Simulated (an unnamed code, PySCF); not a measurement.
System: AlF, net charge 0, singlet state. 
Structure (B3LYP-D3(BJ)/def2-TZVP (unnamed code) minimum search):
```
Al
F 1 1.6716
```
Charge 0, spin multiplicity 1.

Dipole moments at this geometry, in debye (magnitudes).

```
level                    program  dipole (D)
-----------------------  -------  ----------
PBE/def2-TZVPD           unnamed        1.47
BLYP/def2-TZVPD          unnamed        1.56
TPSS/def2-TZVPD            PySCF        1.36
PBE0/def2-TZVPD          unnamed        1.50
TPSSh/def2-TZVPD           PySCF        1.39
r2SCANh/def2-TZVPD       unnamed        1.41
PW6B95/def2-TZVPD          PySCF        1.62
wB97X-V/def2-TZVPD       unnamed        1.44
CCSD(T)/aug-cc-pV(D+d)Z  unnamed        1.53
```
